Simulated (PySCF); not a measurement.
Gas-phase reaction: 2 BrCl ⇌ Br2 + Cl2

Computed with PySCF (xtb for GFN2) and rigid-rotor harmonic-oscillator thermochemistry at 1 bar. † marks an energy on the PBE0/def2-TZVP geometry and frequencies; other levels use their own. All species are closed-shell singlets. B3LYP is the form with VWN-RPA correlation. Br: all electrons, no relativistic terms.

ωB97X-V/def2-TZVP† gives ΔH°(298 K) = 2 kJ.

Problem. What do HF/def2-TZVP†, GFN2-xTB, B3LYP/def2-TZVP† give?

Solution. HF/def2-TZVP†: 1 kJ; GFN2-xTB: 9 kJ; B3LYP/def2-TZVP†: 2 kJ. For scale, ΔH°(298 K) is 2 kJ at this level, 2 kJ at ωB97M-V/def2-TZVP†, and runs from 0 to 9 kJ over the 20 levels computed.
